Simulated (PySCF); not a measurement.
Gas-phase reaction: 6 SiHF2 = Si2H6 + 4 SiF3

Energies from PySCF, thermal terms from the rigid-rotor harmonic-oscillator model, ideal gas at 1 bar. † marks an energy on the PBE0/def2-TZVP geometry and frequencies. CCSD(T) freezes the core. Open shells (unrestricted): SiHF2 (multiplicity 2), SiF3 (multiplicity 2); the rest are closed-shell singlets. B3LYP is the form with VWN-RPA correlation. SiHF2: computed as isolated molecules; such fragments, hydroxides, amides, oligomers or adducts are transient or little studied in the gas. CCSD(T) isn't extrapolated to the basis-set limit; its ΔH°(298 K) is -369.8 kJ in def2-SVP and -384.8 kJ in def2-TZVPP. The harmonic model lacks anharmonicity and excited electronic states, which grow with temperature; levels with a mode under 35 cm⁻¹ are left out. Internal rotation in Si2H6 is treated as a harmonic vibration of one conformer, which makes the entropy rough.

```tsv
level	ΔE electronic, kJ	ΔH°(298 K), kJ	ΔS°(298 K), J/K	ΔG°(600 K), kJ
B3LYP/def2-TZVP†	-349	-339	-227	-205
CCSD(T)/def2-TZVPP†	-394	-385	-227	-251
HF/def2-TZVP†	-305	-295	-227	-161
M06-2X/def2-TZVP†	-379	-369	-227	-235
r2SCAN/def2-TZVP†	-374	-365	-227	-231
LDA/def2-TZVP†	-413	-403	-227	-269
ωB97M-V/def2-TZVP†	-386	-377	-227	-243
```
ΔH° is lowest at LDA/def2-TZVP† and highest at HF/def2-TZVP†. No reference value is set beside these.
